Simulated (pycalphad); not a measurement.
Source of the numbers: pycalphad with the COST 507 light-alloy database (1999); pressure 1 atm. The data set is of 1999 and partly superseded. Diffusion is slow at the low end, where real alloys seldom reach equilibrium.

Task: How does the equilibrium phase assembly of Mg-0.9275Cu-1.405Zn (wt.%) change on cooling from 777 °C to 77 °C?

Result: 
| T (°C) | phases above | phases below |
|---|---|---|
| 642.7 | LIQUID | HCP_A3 + LIQUID |
| 450.5 | HCP_A3 + LIQUID | CUMG2 + HCP_A3 + LIQUID |
| 439.7 | CUMG2 + HCP_A3 + LIQUID | CUMG2 + HCP_A3 + LAVES_C15 |
| 223.9 | CUMG2 + HCP_A3 + LAVES_C15 | HCP_A3 + LAVES_C15 |
Changes were sought between steps of 25 K, so a narrower field can be missed.

Database names, with the compositions (at.%) that they take in these runs: CUMG2: Mg 67 Cu 33; LAVES_C15: Zn 32-39 Mg 33 Cu 28-34. HCP_A3 is hcp.
